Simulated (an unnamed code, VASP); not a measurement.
# GaSb2AsHSe3Cl (H-GaAs-Cl chair under Sb2Se3 quintuple layer, AA') in two plane-wave programs

Wanted: the spread between two codes on one cell, functional and k mesh. Of the first pair: The structure shown is the start of the unnamed-code relaxation below; VASP solves that cell, so the two are compared at the walk's first step.

Method: plane waves, with VASP 6.6.1 beside it; PBE with D3(BJ), in the unnamed code.

## Step 1: The structure

The cell holds 9 atoms: 1 Cl, 1 As, 1 Ga, 1 H, 3 Se and 2 Sb. Its edges and angles: a = 4.023 Å, b = 4.023 Å, c = 52.687 Å, α = 90.0°, β = 90.0°, γ = 120.0°. Vacuum lies along c. The height across the vacuum is the one that the program set for its solve, not the one typed.

Structure file:

```cif
data_structure
_symmetry_space_group_name_H-M 'P 1'
_symmetry_Int_Tables_number 1
_cell_length_a 4.0232
_cell_length_b 4.0233
_cell_length_c 52.6867
_cell_angle_alpha 90.000
_cell_angle_beta 90.000
_cell_angle_gamma 120.000
_cell_volume 738.56
loop_
_atom_site_label
_atom_site_type_symbol
_atom_site_fract_x
_atom_site_fract_y
_atom_site_fract_z
_atom_site_occupancy
Cl1 Cl 0.66667 0.33333 0.15184 1
As2 As 0.66667 0.33333 0.19379 1
Ga3 Ga 0.33333 0.66667 0.20903 1
H4 H 0.33333 0.66667 0.23807 1
Se5 Se 0.00000 0.00000 0.28932 1
Se6 Se 0.33333 0.66667 0.35765 1
Se7 Se 0.66667 0.33333 0.42598 1
Sb8 Sb 0.66667 0.33333 0.32064 1
Sb9 Sb 0.00000 0.00000 0.39466 1
```

## Step 2: unnamed code: relaxation, PBE with D3(BJ)

The unnamed code runs on its PAW soft_1 files.

The two programs are compared at the cell with which this relaxation starts, whose forces are those of its first step.

Contents of input.yaml:

```yaml
crystal:
  lattice:
    - [4.02325, 0.0, 0.0]
    - [-2.011625, 3.4842367058, 0.0]
    - [0.0, 0.0, 30.4433333337]
  atoms:
    - { symbol: Cl, position: [0.6666666667, 0.3333333333, 0.2627833133] }
    - { symbol: As, position: [0.6666666667, 0.3333333333, 0.3353772036] }
    - { symbol: Ga, position: [0.3333333333, 0.6666666667, 0.361765028] }
    - { symbol: H, position: [0.3333333333, 0.6666666667, 0.4120223365] }
    - { symbol: Se, position: [0.0, 0.0, 0.5007117048] }
    - { symbol: Sb, position: [0.6666666667, 0.3333333333, 0.5549107632] }
    - { symbol: Se, position: [0.3333333333, 0.6666666667, 0.6189641958] }
    - { symbol: Sb, position: [0.0, 0.0, 0.6830176284] }
    - { symbol: Se, position: [0.6666666667, 0.3333333333, 0.7372166867] }
  periodic: [true, true, false]
kpoints:
  mp_grid: { grid: [9, 9, 1] }
hamiltonian:
  xc: pbe
  dispersion: d3bj
  pseudopotentials: { kind: paw, paw: { folder: soft_1 } }
scf:
  occupations: { method: fermi_dirac, width: 0.05 }
relax:
  f_tol: 0.01
  max_steps: 90
  cell: {}
```

Command:

```sh
> dft run input.yaml --threads 4 --pin off --max-ram 8192MiB --backend cpu --events-out ev --progress --plain --runs-dir out
```

Numbers of over 12 decimals in the logs are rounded to 6 here.

Log:

```text
Warning: crystal.periodic: the lattice vector that does not repeat stood 0.000° off the slab's normal, 30.443 Å along it as the deck builds it. The run solves the slab on a vector along the normal, 52.687 Å long, with every atom where it was (on the deck's vector they left 16.00 Å outside them, and the widest stretch free of ions among them is 2.70 Å). A fractional position that the run reports is one of the run's ce [...]
crystal.periodic: the lattice vector that does not repeat stood 0.000° off the slab's normal, 30.443 Å along it as the deck builds it. The run solves the slab on a vector along the normal, 52.687 Å long, with every atom where it was (on the deck's vector they left 16.00 Å outside them, and the widest stretch free of ions among them is 2.70 Å). A fractional position that the run reports is one of the run's cell, which [...]
Engine: dft, aarch64-unknown-linux-gnu
Pseudopotentials: kind: paw
Pseudopotential: Cl, paw, valence charge 7, recommended cutoff 420 eV (normal), soft_1/Cl.paw
Pseudopotential: As, paw, valence charge 15, recommended cutoff 420 eV (normal), soft_1/As.paw
Pseudopotential: Ga, paw, valence charge 13, recommended cutoff 420 eV (normal), soft_1/Ga.paw
Pseudopotential: H, paw, valence charge 1, recommended cutoff 420 eV (normal), soft_1/H.paw
Pseudopotential: Se, paw, valence charge 16, recommended cutoff 420 eV (normal), soft_1/Se.paw
Pseudopotential: Sb, paw, valence charge 15, recommended cutoff 420 eV (normal), soft_1/Sb.paw
Functional definition: PBE
  parameter kappa = 0.804
  parameter beta = 0.066725
  exchange = pbe_x(kappa = kappa, mu = beta*pi^2/3)
  correlation = pbe_c(beta = beta)
Crystal: 9 atoms, lattice volume = 738.559 Å³
Basis set: ecut = 420 eV, 14505 PW (Γ), exchange–correlation on 54×54×720 points (8 copies of the dense FFT grid, shifted against one another)
Bands: 69, of which v1, the nominal top of the filled ones, is band 57 counted from 1 (56 counted from 0)
Symmetry: 6 space group operations
Space group: P3m1 (ITA 156), of the structure as read, at distance tolerance 9.0e-5 Å
k-points: 12 of 81 (time reversal used)
[...]
SCF iter   3: F=—  HF=-39115.388146 eV  |F-HF|=—  |Δ(HF+E_count)|=   5.98e-3  Δρ=8.45e-4  dr2=1.47e-1  ethr=7.23e-6  ⟨swp⟩=3.9  Hψ=1376  notcnv=0  defer=5  recentre
SCF iter   4: F=—  HF=-39115.382061 eV  |F-HF|=—  |Δ(HF+E_count)|=   6.09e-3  Δρ=3.75e-4  dr2=7.18e-3  ethr=7.23e-6  ⟨swp⟩=2.3  Hψ=1142  notcnv=0  defer=35
SCF iter   5: F=—  HF=-39115.381802 eV  |F-HF|=—  |Δ(HF+E_count)|=   2.59e-4  Δρ=1.14e-4  dr2=7.91e-5  ethr=6.30e-6  ⟨swp⟩=1.4  Hψ=874  notcnv=0  defer=35
SCF iter   6: F=—  HF=-39115.381816 eV  |F-HF|=—  |Δ(HF+E_count)|=   1.39e-5  Δρ=6.08e-5  dr2=1.39e-4  ethr=6.93e-8  ⟨swp⟩=3.2  Hψ=1450  notcnv=0  defer=35
SCF iter   7: F=—  HF=-39115.381803 eV  |F-HF|=—  |Δ(HF+E_count)|=   1.30e-5  Δρ=2.75e-5  dr2=1.33e-5  ethr=6.93e-8  ⟨swp⟩=2.2  Hψ=930  notcnv=0  defer=35
SCF iter   8: F=—  HF=-39115.381801 eV  |F-HF|=—  |Δ(HF+E_count)|=   1.07e-6  Δρ=9.08e-6  dr2=1.05e-6  ethr=1.17e-8  ⟨swp⟩=2.9  Hψ=1211  notcnv=0  defer=35
SCF iter   9: F=-39115.381802 eV  HF=-39115.381802 eV  |F-HF|=8.08e-9  |Δ(HF+E_count)|=   9.00e-8  Δρ=3.05e-6  dr2=9.87e-8  ethr=2.18e-10  ⟨swp⟩=4.9  Hψ=3762  notcnv=0
SCF 6 converged in 9 iterations: F = -39115.381802 eV  dr2 = 9.87e-8
relax step   6: F+E_penalty+E_count = -39115.38180157 eV  Δ(F+E_penalty+E_count) = -8.714e-4 eV  max|allowed force component| = 1.823e-2 eV/Å  Δτ_max = 0.0368 Å  P = -0.003 N/m  Ω = 741.629 Å³  energy of the carried Pulay correction = -1.297e-4 eV  fix = [c, alpha, beta]  reactions: c -0.000 N/m  (9 SCF iters, dr2 threshold 2.49e-7 eV, accepted)
[...]
relax step   7: F+E_penalty+E_count = -39115.38185385 eV  Δ(F+E_penalty+E_count) = -5.227e-5 eV  max|allowed force component| = 3.646e-3 eV/Å  Δτ_max = 0.0084 Å  P = -0.003 N/m  Ω = 741.709 Å³  energy of the carried Pulay correction = -1.331e-4 eV  fix = [c, alpha, beta]  reactions: c -0.000 N/m  (8 SCF iters, dr2 threshold 2.08e-8 eV, accepted)
[...]
relax step   8: F+E_penalty+E_count = -39115.38198952 eV  Δ(F+E_penalty+E_count) = -1.357e-4 eV  max|allowed force component| = 3.640e-3 eV/Å  Δτ_max = 0.0000 Å  P = -0.001 N/m  Ω = 741.709 Å³  fix = [c, alpha, beta]  reactions: c -0.000 N/m  stress off target by 1.39e-3 N/m on what of the cell is left free  SCF on the basis re-selected at this cell (its energy is not comparable with the rows above)  (10 SCF iters)
basis re-selected at this cell: Δ(F+E_penalty+E_count) = -1.357e-4 eV, ΔP = +0.001 N/m vs the last step (what re-selecting the basis moved, of the pressure what is left beyond the Pulay correction that the steps carried, after the strain that the cell walked since its last selection, with what the two solves' SCF thresholds leave and, on support functions, any second-order correction that the steps lacked; it is no m [...]
SCF converged after 10 iterations
Free energy (F): -39115.381990 eV
Harris-Foulkes:  -39115.381990 eV  (|F-HF|=7.74e-9)
Internal energy: -39115.381758 eV  (E = F + TS)
E sigma→0 (E₀):  -39115.381874 eV
Entropy (-TS):   -0.000231 eV (-0.026 meV/atom)
Fermi energy:    -5.412728 eV
--- Per-component energies (eV) ---
  E_band       = -3402.394291
  E_kinetic    = 1027.705363
  E_local      = -712283.607758  (includes V_loc(G=0)·N_el)
  E_nonlocal   = -740.966924
  E_hartree    = 355546.844930
  E_xc         = -703.647512
  E_vxc        = -710.354949  (∫ρ·V_xc dr)
  E_paw        = -20134.557331  (= ΣΔE_a)
  E_vpaw       = -1788.858640  (= ΣTr[D̂ρ^β])
  E_aug_tail   = -0.001867  (compensation charges beyond the density's cutoff)
  E_ewald      = 338175.272036
  E_disp       = -2.422695  (pairwise vdW)
  E_smearing   = -0.000231  (= −TS)
  E_closure    = -0.000000  (closes the sum)
  Σ components = -39115.381990   (vs F -39115.381990, Δ=0.00e0)
--- Forces (eV/Å), atoms counted from 1 ---
  atom   1  Cl     0.00000000    -0.00000000     0.00363949
  atom   2  As    -0.00000000    -0.00000000     0.00243880
  atom   3  Ga    -0.00000000     0.00000000    -0.00323893
  atom   4  H     -0.00000000    -0.00000000    -0.00283475
  atom   5  Se     0.00000000    -0.00000000     0.00090460
  atom   6  Sb    -0.00000000     0.00000000    -0.00222789
  atom   7  Se    -0.00000000     0.00000000     0.00001030
  atom   8  Sb     0.00000000    -0.00000000     0.00334331
  atom   9  Se    -0.00000000     0.00000000    -0.00203590
  max |Σ_I F_I| component: 9.66e-7 eV/Å
--- 2D stress c σ (N/m, compression-positive) ---
       -0.001386      -0.000000      -0.000000
       -0.000000      -0.001386      -0.000000
       -0.000000      -0.000000      -0.000000
  P = ½ c Tr σ = -0.0014 N/m
--- Relaxed structure (7 steps of the walk, 7 accepted, 1 SCFs on fresh bases) ---
  F+E_penalty+E_count = -39115.38198952 eV   max|allowed force component| = 3.640e-3 eV/Å   (the final SCF, on the basis selected at the relaxed cell)
  cell:  # Å, volume = 741.7090 Å³
    - [4.031820, 0, 0]
    - [-2.015910, 3.491658, 0]
    - [0, 0, 52.686667]
  atoms:
    - { symbol: Cl, position: [0.666667, 0.333333, 0.162851] }
    - { symbol: As, position: [0.666667, 0.333333, 0.204287] }
    - { symbol: Ga, position: [0.333333, 0.666667, 0.219218] }
    - { symbol: H, position: [0.333333, 0.666667, 0.248968] }
    - { symbol: Se, position: [-1.173823851665774e-17, 2.0559685648985294e-18, 0.284232] }
    - { symbol: Sb, position: [0.666667, 0.333333, 0.313695] }
    - { symbol: Se, position: [0.333333, 0.666667, 0.349098] }
    - { symbol: Sb, position: [-1.901322331782171e-17, 2.05596856489854e-18, 0.384568] }
    - { symbol: Se, position: [0.666667, 0.333333, 0.414064] }
```

It took 1.9 min on 4 threads of Arm Neoverse V2, shared host; peak memory 1.6 GiB.

The column dr2 measures how far the density is from self-consistency, as an energy; F and HF (Harris–Foulkes) agree once it is small.

## Step 3: VASP: single point, PBE with D3(BJ), start cell, pair 1

The same cell, functional, mesh and smearing now go to VASP, with its own data sets.

Lines of VASP's logs that name or quote its potential files are left out.

Contents of INCAR:

```
SYSTEM = GaSb2AsHSe3Cl
PREC = Accurate
ENCUT = 400
EDIFF = 1E-06
NELM = 120
ISMEAR = -1
SIGMA = 0.05
LREAL = .FALSE.
ALGO = Normal
GGA = PE
IVDW = 12
NBANDS = 36
LORBIT = 11
LWAVE = .FALSE.
LCHARG = .FALSE.
ISIF = 2
LDIPOL = .TRUE.
IDIPOL = 3
DIPOL = 0.5 0.5 0.286
LVHAR = .TRUE.
LASPH = .TRUE.
GGA_COMPAT = .FALSE.
EFERMI = MIDGAP
NELMDL = -8
KPAR = 2
```

Contents of POSCAR:

```
GaSb2AsHSe3Cl
1.0
    4.0232500000      0.0000000000      0.0000000000
   -2.0116250000      3.4842370000      0.0000000000
    0.0000000000      0.0000000000     52.6866670000
Cl As Ga H Se Sb
1 1 1 1 3 2
Direct
    0.6666666188      0.3333332377      0.1518410720
    0.6666666188      0.3333332377      0.1937871682
    0.3333332377      0.6666664753      0.2090345362
    0.3333332377      0.6666664753      0.2380741412
    0.0000000000      0.0000000000      0.2893205030
    0.3333332377      0.6666664753      0.3576489855
    0.6666666188      0.3333332377      0.4259774679
    0.6666666188      0.3333332377      0.3206377242
    0.0000000000      0.0000000000      0.3946602468
```

Contents of KPOINTS:

```
Automatic mesh
0
Gamma
9 9 1
0 0 0
```

The projector-augmented-wave data sets are Cl, As, Ga_d, H, Se and Sb (PBE family, release 64).

Command:

```sh
> mpirun -np 2 vasp_std
```

Log:

```text
[banner, memory and clock lines left out]
running    2 mpi-ranks, on    1 nodes
 distrk:  each k-point on    1 cores,    2 groups
 distr:  one band on    1 cores,    1 groups

 POSCAR found type information on POSCAR ClAsGaH SeSb
 POSCAR found :  6 types and       9 ions
 LDA part: xc-table for (Slater+PW92), standard interpolation
|                                                                             |
|           W    W    AA    RRRRR   N    N  II  N    N   GGGG   !!!           |
|           W    W   A  A   R    R  NN   N  II  NN   N  G    G  !!!           |
|           W    W  A    A  R    R  N N  N  II  N N  N  G       !!!           |
|           W WW W  AAAAAA  RRRRR   N  N N  II  N  N N  G  GGG   !            |
|           WW  WW  A    A  R   R   N   NN  II  N   NN  G    G                |
|           W    W  A    A  R    R  N    N  II  N    N   GGGG   !!!           |
|                                                                             |
|     One of the lattice vectors is very long (>50 A), but AMIN is rather     |
|     large. This can spoil convergence since charge sloshing might occur     |
|     along the long lattice vector. If problems with convergence are         |
|     observed, try to decrease AMIN to a smaller value (e.g. 0.01).          |
|     Note: This warning only applies if the self-consistency cycle is        |
|     used.                                                                   |
|                                                                             |

 POSCAR, INCAR and KPOINTS ok, starting setup
 FFT: planning ... GRIDC
 FFT: planning ... GRID_SOFT
 FFT: planning ... GRID
 WAVECAR not read
 entering main loop
       N       E                     dE             d eps       ncg     rms          rms(c)
DAV:   1     0.366185657691E+03    0.36619E+03   -0.16515E+04   976   0.913E+02
DAV:   2     0.252333778794E+02   -0.34095E+03   -0.33338E+03  1244   0.201E+02
DAV:   3    -0.318595261257E+02   -0.57093E+02   -0.56408E+02  1012   0.855E+01
DAV:   4    -0.346515267241E+02   -0.27920E+01   -0.27745E+01  1220   0.241E+01
DAV:   5    -0.347112429650E+02   -0.59716E-01   -0.59580E-01  1084   0.303E+00
DAV:   6    -0.347147218705E+02   -0.34789E-02   -0.34785E-02  1300   0.784E-01
DAV:   7    -0.347147495713E+02   -0.27701E-04   -0.27698E-04  1124   0.676E-02
DAV:   8    -0.347147507925E+02   -0.12212E-05   -0.12211E-05  1120   0.152E-02    0.860E+00
DAV:   9    -0.336957343622E+02    0.10190E+01   -0.14775E+00  1056   0.693E+00    0.578E+00
DAV:  10    -0.336120254328E+02    0.83709E-01   -0.10447E+00  1048   0.494E+00    0.159E+00
DAV:  11    -0.336010775452E+02    0.10948E-01   -0.25239E-01  1004   0.290E+00    0.681E-01
DAV:  12    -0.336047123739E+02   -0.36348E-02   -0.18598E-01  1056   0.162E+00    0.476E-01
DAV:  13    -0.336012086942E+02    0.35037E-02   -0.20665E-01  1104   0.161E+00    0.319E-01
DAV:  14    -0.335970242216E+02    0.41845E-02   -0.38085E-02  1044   0.727E-01    0.117E-01
[...]
DAV:  24    -0.335978643715E+02   -0.22914E-04   -0.20079E-06   884   0.621E-03    0.449E-03
DAV:  25    -0.335978783031E+02   -0.13932E-04   -0.86732E-07   716   0.369E-03    0.347E-03
DAV:  26    -0.335978829515E+02   -0.46484E-05   -0.12187E-07   560   0.190E-03    0.277E-03
DAV:  27    -0.335978922524E+02   -0.93009E-05   -0.32077E-07   636   0.198E-03    0.872E-04
DAV:  28    -0.335978933786E+02   -0.11263E-05   -0.58016E-08   580   0.123E-03    0.104E-03
DAV:  29    -0.335978946038E+02   -0.12252E-05   -0.20230E-08   504   0.730E-04    0.608E-04
DAV:  30    -0.335978962894E+02   -0.16856E-05   -0.33878E-08   624   0.954E-04    0.242E-04
DAV:  31    -0.335978967551E+02   -0.46564E-06   -0.10995E-08   460   0.533E-04
   1 F= -.35858420E+02 E0= -.35858399E+02  d E =-.427159E-04
```

Hardware: 2 MPI ranks of Intel Xeon 6975P-C (Granite Rapids), shared host.

OUTCAR, selected parts (step 3):

```text
ion  position               nearest neighbor table
   1  0.667  0.333  0.152-   2 2.21
   2  0.667  0.333  0.194-   1 2.21   3 2.46   3 2.46   3 2.46
   3  0.333  0.667  0.209-   4 1.53   2 2.46   2 2.46   2 2.46
   4  0.333  0.667  0.238-   3 1.53
   5  0.000  0.000  0.289-   8 2.85   8 2.85   8 2.85
   6  0.333  0.667  0.358-   9 3.03   8 3.03   8 3.03   9 3.03   9 3.03   8 3.03
   7  0.667  0.333  0.426-   9 2.85   9 2.85   9 2.85
   8  0.667  0.333  0.321-   5 2.85   5 2.85   5 2.85   6 3.03   6 3.03   6 3.03
   9  0.000  0.000  0.395-   7 2.85   7 2.85   7 2.85   6 3.03   6 3.03   6 3.03

  LATTYP: Found a hexagonal cell.
 ALAT       =     4.0232500000
 C/A-ratio  =    13.0955488722

 Subroutine GETGRP returns: Found  6 space group operations
 (whereof  6 operations were pure point group operations)

The static configuration has the point symmetry C_3v.

 Found     12 irreducible k-points:

   k-points           NKPTS =     12   k-points in BZ     NKDIM =     12   number of bands    NBANDS=     36

   dimension x,y,z NGX =    28 NGY =   28 NGZ =  350
   dimension x,y,z NGXF=    56 NGYF=   56 NGZF=  700

   ENCUT  =  400.0 eV  29.40 Ry    5.42 a.u.   6.56  6.56 85.92*2*pi/ulx,y,z

   NELECT =      54.0000    total number of electrons

 k-points in reciprocal lattice and weights: Automatic mesh
   0.00000000  0.00000000  0.00000000       0.012
   0.11111111  0.00000000  0.00000000       0.074
   0.22222222 -0.00000000  0.00000000       0.074
   0.33333333 -0.00000000  0.00000000       0.074
   0.44444444 -0.00000000  0.00000000       0.074
   0.11111111  0.11111111  0.00000000       0.074
   0.22222222  0.11111111  0.00000000       0.148
   0.33333333  0.11111111  0.00000000       0.148
   0.44444444  0.11111111  0.00000000       0.074
   0.22222222  0.22222222  0.00000000       0.074
   0.33333333  0.22222222  0.00000000       0.148
   0.33333333  0.33333333  0.00000000       0.025

 dipolmoment           0.000000      0.000000     -0.059622 electrons x Angstroem

 average (electrostatic) potential at core
       1 -98.2706       2 -57.6628       3 -72.7596       4 -38.8231       5 -61.0664
       6 -60.9558       7 -61.0609       8 -96.2585       9 -96.2599

 E-fermi :  -2.5927

 k-point     1 :       0.0000    0.0000    0.0000
  band No.  band energies     occupation
    ...
     23      -4.0030      2.00000
     24      -4.0030      2.00000
     25      -3.2446      2.00000
     26      -2.9571      1.99864
     27      -2.9571      1.99864
     28      -2.2839      0.00415
     29      -1.4320      0.00000
     30      -1.4102      0.00000
     31      -1.4102      0.00000
     32      -0.5649      0.00000
    ...

 k-point     2 :       0.1111    0.0000    0.0000
  band No.  band energies     occupation
    ...
     23      -3.9508      2.00000
     24      -3.7484      2.00000
     25      -3.4664      2.00000
     26      -3.1376      1.99996
     27      -3.0843      1.99989
     28      -1.8318      0.00000
     29      -1.3241      0.00000
     30      -1.2463      0.00000
     31      -0.7329      0.00000
     32      -0.6341      0.00000
    ...

 k-point     3 :       0.2222   -0.0000    0.0000
  band No.  band energies     occupation
    ...
     23      -4.4173      2.00000
     24      -4.0166      2.00000
     25      -4.0152      2.00000
     26      -3.4992      2.00000
     27      -3.1116      1.99994
     28      -1.7876      0.00000
     29      -1.0057      0.00000
     30      -0.8354      0.00000
     31      -0.5494      0.00000
     32      -0.1287      0.00000
    ...

 Edisp (eV)   -2.26052

  Total      -1.92498    -1.92498    -4.51492     0.00000     0.00000    -0.00000
  in kB      -4.17591    -4.17591    -9.79435     0.00000     0.00000    -0.00000
  external pressure =       -6.05 kB  Pullay stress =        0.00 kB

  energy-cutoff  :      400.00
  volume of cell :      738.56
      direct lattice vectors                 reciprocal lattice vectors
     4.023250000  0.000000000  0.000000000     0.248555272  0.143503441  0.000000000
    -2.011625000  3.484237000  0.000000000     0.000000000  0.287006883  0.000000000
     0.000000000  0.000000000 52.686667000     0.000000000  0.000000000  0.018980134

 POSITION                                       TOTAL-FORCE (eV/Angst)
 -----------------------------------------------------------------------------------
      2.01162      1.16141      8.00000        -0.000000     -0.000000      0.427321
      2.01162      1.16141     10.21000         0.000000     -0.000000     -0.355322
      0.00000      2.32282     11.01333        -0.000000      0.000000     -0.524736
      0.00000      2.32282     12.54333        -0.000000     -0.000000      0.546404
      0.00000      0.00000     15.24333         0.000000      0.000000      0.597698
      0.00000      2.32282     18.84333         0.000000     -0.000000     -0.006438
      2.01162      1.16141     22.44333         0.000000      0.000000     -0.663617
      2.01162      1.16141     16.89333        -0.000000     -0.000000     -0.282846
      0.00000      0.00000     20.79333         0.000000     -0.000000      0.261535
 -----------------------------------------------------------------------------------
    total drift:                                0.000003      0.001153      0.002624

  FREE ENERGIE OF THE ION-ELECTRON SYSTEM (eV)
  ---------------------------------------------------
  free  energy   TOTEN  =       -35.8584200379 eV

  energy  without entropy=      -35.8583773220  energy(sigma->0) =      -35.85839868

 vacuum level on the upper side and lower side of the slab         2.390         3.160

 total charge
# of ion       s       p       d       tot
------------------------------------------
    1        1.611   3.457   0.000   5.068
    2        1.216   1.494   0.058   2.768
    3        0.892   0.892   9.991  11.775
    4        0.539   0.011   0.000   0.550
    5        1.489   2.236   0.021   3.746
    6        1.478   2.281   0.026   3.786
    7        1.488   2.237   0.021   3.746
    8        1.319   0.883   0.054   2.256
    9        1.320   0.883   0.054   2.256
--------------------------------------------------
tot         11.352  14.374  10.224  35.949

[... 3 further parts left out ...]
```

[end of part 1 of 2]

[Lines on the potential files, build, host, timing and source positions are cut from VASP's logs without a mark.]

[Logs are printed without paths, hosts, clocks, repeated set-up lines and the standing remarks that a program may print on its own settings, such as how far it seeks lower states.]

[Hosts, paths, dates, database ids (printed as entryN), source tags and the programs' standing remarks are cut or masked in the printed files.]

[VASP runs that did not converge can be left out without a line of their own.]
